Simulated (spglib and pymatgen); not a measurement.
**EuZrF$_{6}$: a form to analyse**

EuZrF6: orthorhombic, a = 7.5312 Å, b = 10.9664 Å, c = 5.3282 Å, α = 90.00°, β = 90.00°, γ = 90.00°.

### Question
Give the spacings of the planes (3 0 -1) and (2 3 -1) and the angle between them.

### Answer
d(3 0 -1) = 2.271 Å, d(2 3 -1) = 2.353 Å, angle between normals 41.1°; both lie in the zone [319].

### Question
Give the spacings of the planes (2 -1 0) and (121) and the angle between them.

### Answer
d(2 -1 0) = 3.561 Å, d(121) = 3.408 Å, angle between normals 76.9°; both lie in the zone [-1 -2 5].

### Question
Compute d for (130) and (232) and their interplanar angle.

### Answer
d(130) = 3.289 Å, d(232) = 1.869 Å, angle between normals 47.4°; both lie in the zone [6 -2 -3].

Structure: Materials Project mp-1212698, relaxed with DFT. By spglib and pymatgen, symprec 0.01 Å.
